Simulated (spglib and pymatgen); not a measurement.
```cif
data_Au2Ge2Sm2
_chemical_formula_sum 'Sm2 Ge2 Au2'
_space_group_name_H-M_alt 'P63mc'
_space_group_IT_number 186
_space_group_name_Hall 'P 6c -2c'
_cell_length_a 4.43463
_cell_length_b 4.43463
_cell_length_c 7.72397
_cell_angle_alpha 90.000
_cell_angle_beta 90.000
_cell_angle_gamma 120.000
loop_
_atom_site_label
_atom_site_type_symbol
_atom_site_symmetry_multiplicity
_atom_site_Wyckoff_symbol
_atom_site_fract_x
_atom_site_fract_y
_atom_site_fract_z
_atom_site_occupancy
Sm1 Sm 2 a 0.00000 0.00000 0.25073 1
Ge1 Ge 2 b 0.33333 0.66667 0.46600 1
Au1 Au 2 b 0.33333 0.66667 0.02326 1
```

Decompose the zone-centre vibrations into irreducible representations and say which are IR or Raman active.

Point group 6mm, 6 atoms in the primitive cell, 18 modes. Γ = 3A1 + 3B1 + 3E1 + 3E2. Acoustic: A1 + E1. IR active: 2A1 + 2E1. Raman active: 2A1 + 2E1 + 3E2. Silent: 3B1. (Labels as in phonopy's character tables, standard setting.)

Coordinates from mp-1019101 of the Materials Project (computed, not measured). (spglib and pymatgen; tolerance 0.01 Å.)
